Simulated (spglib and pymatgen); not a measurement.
This cell was written in a non-standard basis with a shifted origin.

```
CELL_PARAMETERS angstrom
      4.50498     9.29457    -8.11826
     -0.30560    -0.39452    -7.61042
      1.03919     8.29415    -4.19771
ATOMIC_POSITIONS crystal
  Ni 0.85274 0.23760 0.33152
  Ni 0.85274 0.73760 0.33152
  Ni 0.35274 0.73760 0.33152
  Ni 0.35274 0.23760 0.33152
  O  0.89501 0.93552 0.34241
  O  0.27610 0.44717 0.96878
  O  0.45548 0.78581 0.97297
  O  0.81047 0.53968 0.32063
  O  0.19524 0.52803 0.54964
  O  0.79085 0.03968 0.94657
  O  0.25000 0.68939 0.69007
  O  0.05190 0.18939 0.87655
  O  0.42938 0.02803 0.69426
  O  0.91463 0.43552 0.71647
  O  0.65358 0.28581 0.78649
  O  0.51024 0.94717 0.11340
  Tl 0.56590 0.78801 0.37087
  Tl 0.16672 0.18719 0.27005
  Tl 0.13958 0.68719 0.29217
  Tl 0.53876 0.28801 0.39299
```

Q: Determine the space group and list the independent atoms.

A: Monoclinic, point group 2/m, Pearson symbol mP20; the primitive cell holds 20 atoms. Sites, in one of the equivalent choices of origin:

Space group P2₁/c (No. 14); a = 5.3276 Å, b = 5.4575 Å, c = 9.3538 Å, α = γ = 90.00°, β = 124.68°

| atom | site | symmetry | x | y | z |
|---|---|---|---|---|---|
| Tl | 4e | 1 | 0.2364 | 0.0504 | 0.2525 |
| Ni | 2b | -1 | 0.5000 | 0.5000 | 0.5000 |
| Ni | 2c | -1 | 0.0000 | 0.0000 | 0.5000 |
| O | 4e | 1 | 0.1329 | 0.2904 | 0.4394 |
| O | 4e | 1 | 0.7598 | 0.3021 | 0.0532 |
| O | 4e | 1 | 0.3491 | 0.4518 | 0.2442 |

Structure: Materials Project mp-1178989, relaxed with DFT. (spglib and pymatgen; tolerance 0.01 Å.)
